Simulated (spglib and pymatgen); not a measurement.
```cif
data_Co18La2Si8
_chemical_formula_sum 'La2 Co18 Si8'
_space_group_name_H-M_alt 'P 1'
_space_group_IT_number 1
_cell_length_a 7.96839
_cell_length_b 7.96839
_cell_length_c 7.96839
_cell_angle_alpha 122.050
_cell_angle_beta 122.050
_cell_angle_gamma 86.484
loop_
_space_group_symop_operation_xyz
  'x, y, z'
loop_
_atom_site_label
_atom_site_type_symbol
_atom_site_fract_x
_atom_site_fract_y
_atom_site_fract_z
_atom_site_occupancy
La1 La 0.25000 0.25000 0.00000 1
La2 La 0.75000 0.75000 0.00000 1
Co1 Co 0.43241 0.30291 0.73532 1
Co2 Co 0.56759 0.69709 0.26468 1
Co3 Co 0.30291 0.56759 0.87050 1
Co4 Co 0.69709 0.43241 0.12950 1
Co5 Co 0.06759 0.80291 0.87050 1
Co6 Co 0.93241 0.19709 0.12950 1
Co7 Co 0.19709 0.06759 0.26468 1
Co8 Co 0.80291 0.93241 0.73532 1
Co9 Co 0.30721 0.80721 0.75460 1
Co10 Co 0.69279 0.19279 0.24540 1
Co11 Co 0.80721 0.05261 0.50000 1
Co12 Co 0.19279 0.94739 0.50000 1
Co13 Co 0.05261 0.55261 0.24540 1
Co14 Co 0.94739 0.44739 0.75460 1
Co15 Co 0.55261 0.30721 0.50000 1
Co16 Co 0.44739 0.69279 0.50000 1
Co17 Co 0.50000 0.00000 0.50000 1
Co18 Co 0.00000 0.50000 0.50000 1
Si1 Si 0.79099 0.29099 0.83484 1
Si2 Si 0.20901 0.70901 0.16516 1
Si3 Si 0.29099 0.45615 0.50000 1
Si4 Si 0.70901 0.54385 0.50000 1
Si5 Si 0.45615 0.95615 0.16516 1
Si6 Si 0.54385 0.04385 0.83484 1
Si7 Si 0.95615 0.79099 0.50000 1
Si8 Si 0.04385 0.20901 0.50000 1
```

Problem. Reduce this cell to its standard setting and name the space group.

Solution. Tetragonal, point group 4/mmm, Pearson symbol tI56; the primitive cell holds 28 atoms. Sites, in one of the equivalent choices of origin:

Space group I4/mcm (No. 140); a = b = 7.7202 Å, c = 11.6094 Å, α = β = γ = 90.00°

| atom | site | symmetry | x | y | z |
|---|---|---|---|---|---|
| La | 4a | 422 | 0.0000 | 0.0000 | 0.2500 |
| Co | 16k | m.. | 0.0676 | 0.1971 | 0.0000 |
| Co | 16l | ..m | 0.1273 | 0.3727 | 0.1799 |
| Co | 4d | m.mm | 0.0000 | 0.5000 | 0.0000 |
| Si | 16l | ..m | 0.3326 | 0.1674 | 0.1236 |

Coordinates from mp-568056 of the Materials Project (computed, not measured). Worked out with spglib and pymatgen to 0.01 Å.
